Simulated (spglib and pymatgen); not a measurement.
# LiAlSiH$_{2}$O$_{5}$ in Pna2₁

```cif
data_H8Al4Li4O20Si4
_chemical_formula_sum 'Li4 Al4 Si4 H8 O20'
_space_group_name_H-M_alt 'Pna21'
_space_group_IT_number 33
_space_group_name_Hall 'P 2c -2n'
_cell_length_a 10.11311
_cell_length_b 8.18256
_cell_length_c 5.07052
_cell_angle_alpha 90.000
_cell_angle_beta 90.000
_cell_angle_gamma 90.000
loop_
_atom_site_label
_atom_site_type_symbol
_atom_site_symmetry_multiplicity
_atom_site_Wyckoff_symbol
_atom_site_fract_x
_atom_site_fract_y
_atom_site_fract_z
_atom_site_occupancy
Li1 Li 4 a 0.15020 0.63350 0.25390 1
Al1 Al 4 a 0.17450 0.04890 0.25090 1
Si1 Si 4 a 0.36670 0.34680 0.25220 1
H1 H 4 a 0.05530 0.30260 0.55480 1
H2 H 4 a 0.10220 0.33380 0.84500 1
O1 O 4 a 0.02690 0.16030 0.29730 1
O2 O 4 a 0.30150 0.17800 0.36910 1
O3 O 4 a 0.19590 0.00480 0.91130 1
O4 O 4 a 0.17270 0.86390 0.43770 1
O5 O 4 a 0.04380 0.37740 0.70860 1
```

**Question.** Do the factor-group analysis of the Γ-point phonons.

**Answer.** Point group mm2, 40 atoms in the primitive cell, 120 modes. Γ = 30A1 + 30A2 + 30B1 + 30B2. Acoustic: A1 + B1 + B2. IR active: 29A1 + 29B1 + 29B2. Raman active: 29A1 + 30A2 + 29B1 + 29B2. Silent: none. (Labels as in phonopy's character tables, standard setting.)

The structure is the DFT-relaxed one (GGA, GGA+U or r2SCAN) of Materials Project entry mp-1204399. Worked out with spglib and pymatgen to 0.01 Å.
